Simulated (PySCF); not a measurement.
PySCF input for Ge(Me)2 (C2H6Ge), SMILES [CH3][Ge][CH3] (connectivity only; charge and spin as stated), neutral, multiplicity 1, HF/def2-TZVPD. Geometry: PBE-D3(BJ)/def2-SVP.

```python
import numpy as np
from pyscf import gto, scf, dft, lo
from pyscf.data import radii
from pyscf.prop.polarizability import rks as pol

mol = gto.M(
    atom='''
    Ge    0.00000000    0.00000000    0.52170169
    C    -1.48757920   -0.01069321   -0.83565401
    H    -1.57326704    1.03954767   -1.20182015
    H    -1.26231677   -0.63895586   -1.72322634
    H    -2.46844050   -0.29714282   -0.40825650
    C     1.48757919    0.01069321   -0.83565402
    H     1.57326704   -1.03954767   -1.20182016
    H     1.26231675    0.63895586   -1.72322635
    H     2.46844050    0.29714281   -0.40825652
    ''',
    basis='def2-TZVPD',
    charge=0,
    spin=0,
    symmetry=True,
    max_memory=1600,
    verbose=4,
)
mf = scf.RHF(mol).density_fit(auxbasis='def2-universal-jkfit')
mf.conv_tol = 1e-10
mf.max_cycle = 100
mf.kernel()
mf.analyze()

# [left out here: the lines that compute and print the populations, bond orders and multipoles]
```

Output:

```
[...]
MO #114 (B #55), energy= 1.71248932078599 occ= 0
MO #115 (A #60), energy= 1.73165479003744 occ= 0
MO #116 (A #61), energy= 1.88240311470006 occ= 0
MO #117 (B #56), energy= 1.88669377608068 occ= 0
MO #118 (B #57), energy= 2.03156095176837 occ= 0
MO #119 (A #62), energy= 2.03834479619017 occ= 0
MO #120 (A #63), energy= 2.04753213280847 occ= 0
MO #121 (A #64), energy= 2.07595811465482 occ= 0
MO #122 (B #58), energy= 2.0796973791762 occ= 0
MO #123 (B #59), energy= 2.11091435206952 occ= 0
MO #124 (B #60), energy= 2.24303130562151 occ= 0
MO #125 (A #65), energy= 2.27048402603727 occ= 0
MO #126 (B #61), energy= 2.3052092453612 occ= 0
MO #127 (A #66), energy= 2.33771396287959 occ= 0
MO #128 (B #62), energy= 2.35822871183683 occ= 0
MO #129 (A #67), energy= 2.40520260325474 occ= 0
MO #130 (A #68), energy= 2.48408030324142 occ= 0
MO #131 (B #63), energy= 2.48777535101636 occ= 0
MO #132 (A #69), energy= 2.5528022515791 occ= 0
MO #133 (B #64), energy= 2.60468578810551 occ= 0
MO #134 (A #70), energy= 2.62175172139679 occ= 0
MO #135 (B #65), energy= 2.67143809559973 occ= 0
MO #136 (A #71), energy= 2.68726415892722 occ= 0
MO #137 (B #66), energy= 2.76509604204481 occ= 0
MO #138 (B #67), energy= 2.77606035438094 occ= 0
MO #139 (A #72), energy= 2.78379273635877 occ= 0
MO #140 (A #73), energy= 2.82151791267232 occ= 0
MO #141 (B #68), energy= 2.83942383911675 occ= 0
MO #142 (B #69), energy= 2.9869098517273 occ= 0
MO #143 (A #74), energy= 2.99092513578971 occ= 0
MO #144 (A #75), energy= 3.0075859285767 occ= 0
MO #145 (B #70), energy= 3.0200545316142 occ= 0
MO #146 (A #76), energy= 3.07469597346051 occ= 0
MO #147 (B #71), energy= 3.15340571813449 occ= 0
MO #148 (A #77), energy= 3.21077976789968 occ= 0
MO #149 (B #72), energy= 3.21897464770007 occ= 0
MO #150 (A #78), energy= 3.24076317621305 occ= 0
MO #151 (B #73), energy= 3.29965337693683 occ= 0
MO #152 (A #79), energy= 3.39296794636027 occ= 0
MO #153 (B #74), energy= 3.52553548887385 occ= 0
MO #154 (A #80), energy= 3.53910711937746 occ= 0
MO #155 (A #81), energy= 3.55673466705342 occ= 0
MO #156 (B #75), energy= 3.56472496804992 occ= 0
MO #157 (B #76), energy= 3.58097502564096 occ= 0
MO #158 (A #82), energy= 3.58160048993023 occ= 0
MO #159 (A #83), energy= 3.63478747946114 occ= 0
MO #160 (B #77), energy= 3.639742805481 occ= 0
MO #161 (B #78), energy= 3.65751012502604 occ= 0
MO #162 (A #84), energy= 3.68374748084054 occ= 0
MO #163 (B #79), energy= 3.70135666352844 occ= 0
MO #164 (A #85), energy= 3.80691911098823 occ= 0
MO #165 (A #86), energy= 3.93585374724016 occ= 0
MO #166 (B #80), energy= 3.94677036475878 occ= 0
MO #167 (A #87), energy= 3.96576538199292 occ= 0
MO #168 (A #88), energy= 4.00615666622007 occ= 0
MO #169 (B #81), energy= 4.01078785815158 occ= 0
MO #170 (B #82), energy= 4.06232710044863 occ= 0
MO #171 (B #83), energy= 4.4827270507882 occ= 0
MO #172 (B #84), energy= 4.66495183985911 occ= 0
MO #173 (A #89), energy= 4.69389408109871 occ= 0
MO #174 (B #85), energy= 4.69740494804345 occ= 0
MO #175 (A #90), energy= 4.70653429896016 occ= 0
MO #176 (A #91), energy= 4.83246431821755 occ= 0
MO #177 (B #86), energy= 4.85319708879371 occ= 0
MO #178 (A #92), energy= 4.94074485680083 occ= 0
MO #179 (B #87), energy= 5.61034046121909 occ= 0
MO #180 (A #93), energy= 6.46329671003185 occ= 0
MO #181 (B #88), energy= 23.4070986401541 occ= 0
MO #182 (A #94), energy= 23.4579847634502 occ= 0
 ** Mulliken pop on meta-lowdin orthogonal AOs  **
 ** Mulliken pop  **
pop of  0 Ge 1s           1.99998
pop of  0 Ge 2s           1.99980
pop of  0 Ge 3s           1.99920
pop of  0 Ge 4s           1.62588
pop of  0 Ge 5s           0.00922
pop of  0 Ge 6s           0.00094
pop of  0 Ge 7s           0.00042
pop of  0 Ge 2px          1.99997
pop of  0 Ge 2py          1.99997
pop of  0 Ge 2pz          1.99997
pop of  0 Ge 3px          1.99984
pop of  0 Ge 3py          1.99976
pop of  0 Ge 3pz          1.99988
pop of  0 Ge 4px          0.63947
pop of  0 Ge 4py          0.06580
pop of  0 Ge 4pz          1.14588
pop of  0 Ge 5px          0.00490
pop of  0 Ge 5py          0.00073
pop of  0 Ge 5pz          0.00229
pop of  0 Ge 6px          0.00019
pop of  0 Ge 6py          0.00017
pop of  0 Ge 6pz          0.00016
pop of  0 Ge 3dxy         1.99994
pop of  0 Ge 3dyz         1.99994
pop of  0 Ge 3dz^2        1.99989
pop of  0 Ge 3dxz         1.99969
pop of  0 Ge 3dx2-y2      1.99982
pop of  0 Ge 4dxy         0.00036
pop of  0 Ge 4dyz         0.00050
pop of  0 Ge 4dz^2        0.00095
pop of  0 Ge 4dxz         0.00742
pop of  0 Ge 4dx2-y2      0.00400
pop of  0 Ge 5dxy         0.00007
pop of  0 Ge 5dyz         0.00015
pop of  0 Ge 5dz^2        0.00069
pop of  0 Ge 5dxz         0.00278
pop of  0 Ge 5dx2-y2      0.00306
pop of  0 Ge 6dxy         0.00013
pop of  0 Ge 6dyz         0.00005
pop of  0 Ge 6dz^2        0.00020
pop of  0 Ge 6dxz         0.00006
pop of  0 Ge 6dx2-y2      0.00030
pop of  0 Ge 7dxy         0.00011
pop of  0 Ge 7dyz         0.00007
pop of  0 Ge 7dz^2        0.00012
pop of  0 Ge 7dxz         0.00011
pop of  0 Ge 7dx2-y2      0.00022
pop of  0 Ge 4f-3         0.00002
pop of  0 Ge 4f-2         0.00007
pop of  0 Ge 4f-1         0.00006
pop of  0 Ge 4f+0         0.00020
pop of  0 Ge 4f+1         0.00002
pop of  0 Ge 4f+2         0.00033
pop of  0 Ge 4f+3         0.00007
pop of  1 C 1s            1.99999
pop of  1 C 2s            1.09512
pop of  1 C 3s            0.00165
pop of  1 C 4s            0.00397
pop of  1 C 5s            0.00083
pop of  1 C 6s            0.00033
pop of  1 C 2px           1.16742
pop of  1 C 2py           1.09521
pop of  1 C 2pz           1.15305
pop of  1 C 3px           0.00130
pop of  1 C 3py           0.00028
pop of  1 C 3pz           0.00075
pop of  1 C 4px           0.00053
pop of  1 C 4py           0.00011
pop of  1 C 4pz           0.00081
pop of  1 C 3dxy          0.00042
pop of  1 C 3dyz          0.00099
pop of  1 C 3dz^2         0.00057
pop of  1 C 3dxz          0.00184
pop of  1 C 3dx2-y2       0.00171
pop of  1 C 4dxy          0.00018
pop of  1 C 4dyz          0.00046
pop of  1 C 4dz^2         0.00036
pop of  1 C 4dxz          0.00022
pop of  1 C 4dx2-y2       0.00045
pop of  1 C 5dxy          0.00004
pop of  1 C 5dyz          0.00005
pop of  1 C 5dz^2         0.00017
pop of  1 C 5dxz          0.00021
pop of  1 C 5dx2-y2       0.00030
pop of  1 C 4f-3          0.00029
pop of  1 C 4f-2          0.00018
pop of  1 C 4f-1          0.00028
pop of  1 C 4f+0          0.00004
pop of  1 C 4f+1          0.00016
pop of  1 C 4f+2          0.00099
pop of  1 C 4f+3          0.00003
pop of  2 H 1s            0.89576
pop of  2 H 2s            0.00339
pop of  2 H 3s            0.00141
pop of  2 H 2px           0.00026
pop of  2 H 2py           0.00098
pop of  2 H 2pz           0.00035
pop of  2 H 3px           0.00040
pop of  2 H 3py           0.00016
pop of  2 H 3pz           0.00019
pop of  3 H 1s            0.89788
pop of  3 H 2s            0.00343
pop of  3 H 3s            0.00156
pop of  3 H 2px           0.00021
pop of  3 H 2py           0.00042
pop of  3 H 2pz           0.00101
pop of  3 H 3px           0.00048
pop of  3 H 3py           0.00016
pop of  3 H 3pz           0.00007
pop of  4 H 1s            0.89587
pop of  4 H 2s            0.00331
pop of  4 H 3s            0.00149
pop of  4 H 2px           0.00110
pop of  4 H 2py           0.00014
pop of  4 H 2pz           0.00021
pop of  4 H 3px           0.00011
pop of  4 H 3py           0.00021
pop of  4 H 3pz           0.00027
pop of  5 C 1s            1.99999
pop of  5 C 2s            1.09512
pop of  5 C 3s            0.00165
pop of  5 C 4s            0.00397
pop of  5 C 5s            0.00083
pop of  5 C 6s            0.00033
pop of  5 C 2px           1.16742
pop of  5 C 2py           1.09521
pop of  5 C 2pz           1.15305
pop of  5 C 3px           0.00130
pop of  5 C 3py           0.00028
pop of  5 C 3pz           0.00075
pop of  5 C 4px           0.00053
pop of  5 C 4py           0.00011
pop of  5 C 4pz           0.00081
pop of  5 C 3dxy          0.00042
pop of  5 C 3dyz          0.00099
pop of  5 C 3dz^2         0.00057
pop of  5 C 3dxz          0.00184
pop of  5 C 3dx2-y2       0.00171
pop of  5 C 4dxy          0.00018
pop of  5 C 4dyz          0.00046
pop of  5 C 4dz^2         0.00036
pop of  5 C 4dxz          0.00022
pop of  5 C 4dx2-y2       0.00045
pop of  5 C 5dxy          0.00004
pop of  5 C 5dyz          0.00005
pop of  5 C 5dz^2         0.00017
pop of  5 C 5dxz          0.00021
pop of  5 C 5dx2-y2       0.00030
pop of  5 C 4f-3          0.00029
pop of  5 C 4f-2          0.00018
pop of  5 C 4f-1          0.00028
pop of  5 C 4f+0          0.00004
pop of  5 C 4f+1          0.00016
pop of  5 C 4f+2          0.00099
pop of  5 C 4f+3          0.00003
pop of  6 H 1s            0.89576
pop of  6 H 2s            0.00339
pop of  6 H 3s            0.00141
pop of  6 H 2px           0.00026
pop of  6 H 2py           0.00098
pop of  6 H 2pz           0.00035
pop of  6 H 3px           0.00040
pop of  6 H 3py           0.00016
pop of  6 H 3pz           0.00019
pop of  7 H 1s            0.89788
pop of  7 H 2s            0.00343
pop of  7 H 3s            0.00156
pop of  7 H 2px           0.00021
pop of  7 H 2py           0.00042
pop of  7 H 2pz           0.00101
pop of  7 H 3px           0.00048
pop of  7 H 3py           0.00016
pop of  7 H 3pz           0.00007
pop of  8 H 1s            0.89587
pop of  8 H 2s            0.00331
pop of  8 H 3s            0.00149
pop of  8 H 2px           0.00110
pop of  8 H 2py           0.00014
pop of  8 H 2pz           0.00021
pop of  8 H 3px           0.00011
pop of  8 H 3py           0.00021
pop of  8 H 3pz           0.00027
 [note: PySCF takes these on meta-Lowdin orbitals]
 ** Mulliken atomic charges  **
charge of    0Ge =      0.48419
charge of    1C =     -0.53127
charge of    2H =      0.09710
charge of    3H =      0.09478
charge of    4H =      0.09730
charge of    5C =     -0.53127
charge of    6H =      0.09710
charge of    7H =      0.09478
charge of    8H =      0.09730
Dipole moment(X, Y, Z, Debye):  0.00000, -0.00000, -0.87486
Mulliken charges [ 0.2912 -0.7234  0.1781  0.1942  0.2055 -0.7234  0.1781  0.1942  0.2055] spin [0. 0. 0. 0. 0. 0. 0. 0. 0.]
lowdin charges [ 0.8564 -0.4158  0.0021  0.002  -0.0165 -0.4158  0.0021  0.002  -0.0165] spin [0. 0. 0. 0. 0. 0. 0. 0. 0.]
meta_lowdin charges [ 0.4842 -0.5313  0.0971  0.0948  0.0973 -0.5313  0.0971  0.0948  0.0973] spin [0. 0. 0. 0. 0. 0. 0. 0. 0.]
IAO charges [ 0.5723 -0.6561  0.1237  0.1215  0.1247 -0.6561  0.1237  0.1215  0.1247] spin [0. 0. 0. 0. 0. 0. 0. 0. 0.]
bond order Ge1-C2: Mayer 0.751, Wiberg (Lowdin) 1.243
bond order Ge1-H3: Mayer 0.061, Wiberg (Lowdin) 0.151
bond order C2-H3: Mayer 0.946, Wiberg (Lowdin) 0.978
bond order Ge1-H4: Mayer 0.044, Wiberg (Lowdin) 0.132
bond order C2-H4: Mayer 0.946, Wiberg (Lowdin) 0.981
bond order H3-H4: Mayer 0.058, Wiberg (Lowdin) 0.131
bond order Ge1-H5: Mayer -0.039, Wiberg (Lowdin) 0.144
bond order C2-H5: Mayer 0.993, Wiberg (Lowdin) 1.009
bond order H3-H5: Mayer 0.029, Wiberg (Lowdin) 0.133
bond order H4-H5: Mayer 0.020, Wiberg (Lowdin) 0.130
bond order Ge1-C6: Mayer 0.751, Wiberg (Lowdin) 1.243
bond order C2-C6: Mayer -0.031, Wiberg (Lowdin) 0.277
bond order Ge1-H7: Mayer 0.061, Wiberg (Lowdin) 0.151
bond order C6-H7: Mayer 0.946, Wiberg (Lowdin) 0.978
bond order Ge1-H8: Mayer 0.044, Wiberg (Lowdin) 0.132
bond order C6-H8: Mayer 0.946, Wiberg (Lowdin) 0.981
bond order H7-H8: Mayer 0.058, Wiberg (Lowdin) 0.131
bond order Ge1-H9: Mayer -0.039, Wiberg (Lowdin) 0.144
bond order C6-H9: Mayer 0.993, Wiberg (Lowdin) 1.009
bond order H7-H9: Mayer 0.029, Wiberg (Lowdin) 0.133
bond order H8-H9: Mayer 0.020, Wiberg (Lowdin) 0.130
dipole / D [ 0.     -0.     -0.8749] traceless quadrupole (Buckingham) / D A [[-0.5267 -0.1956 -0.    ]
 [-0.1956  5.458  -0.    ]
 [-0.     -0.     -4.9313]]
ESP charges [-0.2421  0.4172 -0.06   -0.1201 -0.1161  0.4172 -0.06   -0.1201 -0.1161]
Isotropic polarizability 62.9577032079
Polarizability anisotropy 15.7612392808
```

The calculation finished and met its thresholds.

Cost: around 17 core-seconds (rough).
